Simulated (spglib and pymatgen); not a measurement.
**CePbAu: a form to analyse**

```
CePbAu
1.0
    4.94603     0.00000     0.00000
   -2.47302     4.28339     0.00000
    0.00000     0.00000     7.47591
Ce Pb Au
2 2 2
Cartesian
  0.00000   0.00000   0.00000
  0.00000   0.00000   3.73795
  2.47302   1.42780   1.86898
  0.00000   2.85559   5.60693
  2.47302   1.42780   5.60693
  0.00000   2.85559   1.86898
```

Q: Give the reciprocal lattice vectors (with 2π) and the volume of the Brillouin zone.

A: rows in 1/Å:
```
1.2703  0.7334  0.0000
0.0000  1.4669  0.0000
0.0000  0.0000  0.8405
```

Zone volume 1.566 Å⁻³.

Q: Reduce the Γ-centred 8×8×5 Monkhorst–Pack mesh by symmetry and time reversal: how many points are left?

A: 30 of 320.

Structure: Materials Project mp-1018661, relaxed with DFT. By spglib and pymatgen, symprec 0.01 Å.
